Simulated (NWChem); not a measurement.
A series in which one site is exchanged, each optimised at PBE0/def2-SVP with NWChem, gas phase unless a solvent is named. All stand in one matching conformer (torsions within 35°), which need not be the lowest. Pople sets run with spherical d functions. This build's default masses of Se (78.918 u) and Br (79.917 u) are each other's, which moves their modes by up to 0.6 %. Shieldings are non-relativistic GIAO values without spin-orbit effects.

A: BrB(N)C=C (C2H5BBrN; site = Br)
B: C(=C)B(F)N (C2H5BFN; site = F)
C: B(N)(Cl)C=C (C2H5BClN; site = Cl)
D: C=CBN (C2H6BN; site = H)

Values for A:

| Property | Result |
|---|---|
| dipole (D), PBE0/def2-SVP | 2.91 |
| lowest singlet excitation, PBE/def2-SVPD, TDA (eV) | 4.69 |
| 11B shift against boron trifluoride, B3LYP/6-31G* (ppm) | 28.1 |
| 11B shift against boron trifluoride, KT2/pcSseg-1 (ppm) | 24.8 |

Question: How do these values change for the other members?

Answer: 
| change from A | B | C | D |
|---|---|---|---|
| dipole (D), PBE0/def2-SVP | -0.56 | -0.23 | -1.08 |
| lowest singlet excitation, PBE/def2-SVPD, TDA (eV) | +0.95 | +0.58 | +1.08 |
| 11B shift against boron trifluoride, B3LYP/6-31G* (ppm) | -12.0 | -3.3 | -4.9 |
| 11B shift against boron trifluoride, KT2/pcSseg-1 (ppm) | -9.5 | -3.0 | -3.3 |
